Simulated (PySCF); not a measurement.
AlCl₂ (SMILES [Cl][Al+][Cl]), charge +1, singlet, geometry from GFN2-xTB (such geometries of metal compounds can be far from the true shape); CCSD(T)/cc-pVDZ (PySCF).

Here is a job for PySCF.
```python
from pyscf import gto, scf, cc

mol = gto.Mole()
mol.atom = '''
    Al    0.000000    0.000000    0.000000
    Cl    0.000000    0.000000    1.980111
    Cl   -0.000000   -0.000000   -1.980111
'''
mol.basis = 'cc-pvdz'
mol.charge = 1
mol.spin = 0
mol.verbose = 4
mol.cart = True
mol.build()

mf = scf.RHF(mol)
mf.kernel()

mycc = cc.CCSD(mf)
mycc.kernel()
et = mycc.ccsd_t()
print('E(CCSD(T)) = %.10f' % (mycc.e_tot + et))
mf.analyze()
```

Task: Write the output that PySCF gives for this input, abridged.

Result: 
```
PySCF version 2.14.0

[INPUT] verbose = 4
[INPUT] num. atoms = 3
[INPUT] num. electrons = 46
[INPUT] charge = 1
[INPUT] spin (= nelec alpha-beta = 2S) = 0
[INPUT] symmetry False subgroup None
[INPUT] Mole.unit = angstrom
[INPUT] Cartesian GTO integrals (6d 10f)
[INPUT] Symbol           X                Y                Z      unit          X                Y                Z       unit  Magmom
[INPUT]  1 Al     0.000000000000   0.000000000000   0.000000000000 AA    0.000000000000   0.000000000000   0.000000000000 Bohr   0.0
[INPUT]  2 Cl     0.000000000000   0.000000000000   1.980111000000 AA    0.000000000000   0.000000000000   3.741867486239 Bohr   0.0
[INPUT]  3 Cl     0.000000000000   0.000000000000  -1.980111000000 AA    0.000000000000   0.000000000000  -3.741867486239 Bohr   0.0

nuclear repulsion = 156.739917208975
number of shells = 15
number of NR pGTOs = 126
number of NR cGTOs = 57
basis = cc-pvdz
ecp = {}

******** <class 'pyscf.scf.hf.RHF'> ********
method = RHF
initial guess = minao
damping factor = 0
level_shift factor = 0
DIIS = <class 'pyscf.scf.diis.CDIIS'>
diis_start_cycle = 1
diis_space = 8
diis_damp = 0
SCF conv_tol = 1e-09
SCF conv_tol_grad = None
SCF max_cycles = 50
direct_scf = True
direct_scf_tol = 1e-13
Set gradient conv threshold to 3.16228e-05
Initial guess from minao.
init E= -1161.37152552268
  HOMO = -0.477287782031458  LUMO = -0.0830806188941571  gap/eV = 10.72692
cycle= 1 E= -1160.69138486917  delta_E= 0.68  |g|= 0.403  |ddm|= 1.48
  HOMO = -0.718037472401927  LUMO = -0.253309896748751  gap/eV = 12.64588
cycle= 2 E= -1160.75086993195  delta_E= -0.0595  |g|= 0.17  |ddm|= 0.793
  HOMO = -0.716206521101317  LUMO = -0.204278378618703  gap/eV = 13.93027
cycle= 3 E= -1160.75997546474  delta_E= -0.00911  |g|= 0.0265  |ddm|= 0.182
  HOMO = -0.707434660836776  LUMO = -0.196522801900704  gap/eV = 13.90262
cycle= 4 E= -1160.7603287249  delta_E= -0.000353  |g|= 0.00647  |ddm|= 0.0403
  HOMO = -0.708959418780135  LUMO = -0.197215584484124  gap/eV = 13.92526
cycle= 5 E= -1160.76035501041  delta_E= -2.63e-05  |g|= 0.00187  |ddm|= 0.00936
  HOMO = -0.708736406476355  LUMO = -0.197366162090773  gap/eV = 13.91509
cycle= 6 E= -1160.76035841663  delta_E= -3.41e-06  |g|= 0.00043  |ddm|= 0.00399
  HOMO = -0.708752056297483  LUMO = -0.197401641732974  gap/eV = 13.91455
cycle= 7 E= -1160.76035860161  delta_E= -1.85e-07  |g|= 8.1e-05  |ddm|= 0.00107
  HOMO = -0.708747408197366  LUMO = -0.197400228152156  gap/eV = 13.91447
cycle= 8 E= -1160.76035860745  delta_E= -5.84e-09  |g|= 1.07e-05  |ddm|= 0.000239
  HOMO = -0.708747086811666  LUMO = -0.19740010716845  gap/eV = 13.91446
cycle= 9 E= -1160.76035860753  delta_E= -7.98e-11  |g|= 1.39e-06  |ddm|= 3.32e-05
  HOMO = -0.708747279821995  LUMO = -0.197400116903225  gap/eV = 13.91447
Extra cycle  E= -1160.76035860752  delta_E= 1.14e-12  |g|= 4.94e-07  |ddm|= 3.24e-06
converged SCF energy = -1160.76035860752

******** <class 'pyscf.cc.ccsd.CCSD'> ********
CC2 = 0
CCSD nocc = 23, nmo = 57
max_cycle = 50
direct = 0
conv_tol = 1e-07
conv_tol_normt = 1e-05
diis_space = 6
diis_start_cycle = 0
diis_start_energy_diff = 1e+09
Init t2, MP2 energy = -1161.09517204129  E_corr(MP2) -0.334813433761511
Init E_corr(CCSD) = -0.334813433761616
cycle = 1  E_corr(CCSD) = -0.350269921411972  dE = -0.0154564877  norm(t1,t2) = 0.045737
cycle = 2  E_corr(CCSD) = -0.355893858335568  dE = -0.00562393692  norm(t1,t2) = 0.0143621
cycle = 3  E_corr(CCSD) = -0.356774599095812  dE = -0.00088074076  norm(t1,t2) = 0.00774298
cycle = 4  E_corr(CCSD) = -0.357808983032328  dE = -0.00103438394  norm(t1,t2) = 0.00303672
cycle = 5  E_corr(CCSD) = -0.357697173981579  dE = 0.000111809051  norm(t1,t2) = 0.000514105
cycle = 6  E_corr(CCSD) = -0.357687350244462  dE = 9.82373712e-06  norm(t1,t2) = 0.000126698
cycle = 7  E_corr(CCSD) = -0.357688964412515  dE = -1.61416805e-06  norm(t1,t2) = 2.9375e-05
cycle = 8  E_corr(CCSD) = -0.357689405386542  dE = -4.40974027e-07  norm(t1,t2) = 6.55148e-06
cycle = 9  E_corr(CCSD) = -0.357689268452228  dE = 1.36934314e-07  norm(t1,t2) = 1.7611e-06
cycle = 10  E_corr(CCSD) = -0.357689265914566  dE = 2.53766158e-09  norm(t1,t2) = 6.2738e-07
CCSD converged
E(CCSD) = -1161.118047873439  E_corr = -0.3576892659145663
CCSD(T) correction = -0.00900295974798389
E(CCSD(T)) = -1161.1270508332
**** SCF Summaries ****
Total Energy =                       -1160.760358607524495
Nuclear Repulsion Energy =             156.739917208974674
One-electron Energy =                -1908.225878363524998
Two-electron Energy =                  590.725602547025687
Two-electron Coulomb Energy =          663.876699643573829
DFT Exchange-Correlation Energy =      -73.151097096548142
HOMO-LUMO gap [eV] =                    13.914465040414477
**** MO energy ****
MO #1   energy= -105.080553238945  occ= 2
MO #2   energy= -105.080553145745  occ= 2
MO #3   energy= -58.8577306713974  occ= 2
MO #4   energy= -10.8054792004542  occ= 2
MO #5   energy= -10.8054721757139  occ= 2
MO #6   energy= -8.27347610701649  occ= 2
MO #7   energy= -8.27347608072022  occ= 2
MO #8   energy= -8.27040153051863  occ= 2
MO #9   energy= -8.27040153051862  occ= 2
MO #10  energy= -8.27040102658287  occ= 2
MO #11  energy= -8.27040102658284  occ= 2
MO #12  energy= -5.26247971017711  occ= 2
MO #13  energy= -3.57843967487571  occ= 2
MO #14  energy= -3.57707400014209  occ= 2
MO #15  energy= -3.57707400014208  occ= 2
MO #16  energy= -1.34297400740198  occ= 2
MO #17  energy= -1.33220903001398  occ= 2
MO #18  energy= -0.827348988663861 occ= 2
MO #19  energy= -0.770750979049493 occ= 2
MO #20  energy= -0.721573885765238 occ= 2
MO #21  energy= -0.721573885765235 occ= 2
MO #22  energy= -0.708747279821996 occ= 2
MO #23  energy= -0.708747279821995 occ= 2
MO #24  energy= -0.197400116903225 occ= 0
MO #25  energy= -0.14838034550988  occ= 0
MO #26  energy= -0.148380345509876 occ= 0
MO #27  energy= 0.00644673579359445 occ= 0
MO #28  energy= 0.0437412328499782 occ= 0
MO #29  energy= 0.0970524145891927 occ= 0
MO #30  energy= 0.0970524145892172 occ= 0
MO #31  energy= 0.132574759174008  occ= 0
 ** Mulliken pop on meta-lowdin orthogonal AOs  **
 ** Mulliken pop  **
 ** Mulliken atomic charges  **
charge of    0Al =      1.22190
charge of    1Cl =     -0.11095
charge of    2Cl =     -0.11095

WARN: System has nonzero charge 1; the dipole moment is origin-dependent.
Location of origin: [0. 0. 0.]

Dipole moment(X, Y, Z, Debye): -0.00000,  0.00000,  0.00000
```
